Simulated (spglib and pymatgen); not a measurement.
An unreduced description of a crystal follows.

```yaml
crystal:
  lattice:
    - [4.59944, 0.00000, 4.59944]
    - [9.19888, 9.19888, 9.19888]
    - [0.00000, 4.59944, 4.59944]
  atoms:
    - { symbol: F, position: [0.48850, 0.75866, 0.41071] }
    - { symbol: F, position: [0.04568, 0.20148, 0.52507] }
    - { symbol: F, position: [0.93132, 0.75866, 0.96789] }
    - { symbol: F, position: [0.48850, 0.20148, 0.52507] }
    - { symbol: F, position: [0.04568, 0.20148, 0.96789] }
    - { symbol: F, position: [0.93132, 0.75866, 0.41071] }
    - { symbol: K, position: [0.48850, 0.48007, 0.96789] }
    - { symbol: Rb, position: [0.48850, 0.73007, 0.96789] }
    - { symbol: Rb, position: [0.48850, 0.23007, 0.96789] }
    - { symbol: Sc, position: [0.48850, 0.98007, 0.96789] }
```

Problem. What is the symmetry of this crystal? Give space group, standard cell and sites.

Solution. Cubic, point group m-3m, Pearson symbol cF40; the primitive cell holds 10 atoms. Sites, in one of the equivalent choices of origin:

Space group Fm-3m (No. 225); a = 9.1989 Å, b = 9.1989 Å, c = 9.1989 Å, α = 90.00°, β = 90.00°, γ = 90.00°

```tsv
atom	site	symmetry	x	y	z
K	4b	m-3m	0.5000	0.5000	0.5000
Rb	8c	-43m	0.2500	0.2500	0.2500
Sc	4a	m-3m	0.0000	0.0000	0.0000
F	24e	4m.m	0.0000	0.0000	0.2214
```

The structure is the DFT-relaxed one (GGA, GGA+U or r2SCAN) of Materials Project entry mp-9349. Worked out with spglib and pymatgen to 0.01 Å.
